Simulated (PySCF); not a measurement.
Gas-phase reaction: 3 AlH₂Cl + AlCl = Al₂H₆ + 2 AlCl₂

Method: PySCF energies plus ideal-gas RRHO corrections (1 bar). † marks an energy on the PBE0/def2-TZVP geometry and frequencies; other levels use their own. CCSD(T) freezes the core. Open shells (unrestricted): AlCl₂ (multiplicity 2); the rest are closed-shell singlets. AlH₂Cl, Al₂H₆: computed as isolated molecules; such fragments, hydroxides, amides, oligomers or adducts are transient or little studied in the gas. CCSD(T) isn't extrapolated to the basis-set limit; its ΔH°(298 K) is 78.8 kJ in def2-SVP and 72.1 kJ in def2-TZVPP. The harmonic model lacks anharmonicity and excited electronic states, which grow with temperature; levels with a mode under 35 cm⁻¹ are left out.

ΔH° and ΔS° at 298 K: BLYP/def2-TZVP† 84 kJ, -133 J/K; CCSD(T)/def2-SVP† 79 kJ, -133 J/K; CCSD(T)/def2-TZVPP† 72 kJ, -133 J/K; PBE0/def2-TZVP 39 kJ, -133 J/K.

### Question
With the heat capacities included, give log10 K (1 bar) at 800, 1200, 1400, 1800, 2000 K from BLYP/def2-TZVP†, CCSD(T)/def2-SVP†, CCSD(T)/def2-TZVPP†, PBE0/def2-TZVP.

### Answer
| T (K) | BLYP/def2-TZVP† | CCSD(T)/def2-SVP† | CCSD(T)/def2-TZVPP† | PBE0/def2-TZVP |
|---|---|---|---|---|
| 800 | -12.4 | -12.0 | -11.6 | -9.5 |
| 1200 | -10.4 | -10.2 | -9.9 | -8.5 |
| 1400 | -9.9 | -9.7 | -9.4 | -8.2 |
| 1800 | -9.1 | -8.9 | -8.7 | -7.8 |
| 2000 | -8.8 | -8.7 | -8.5 | -7.6 |
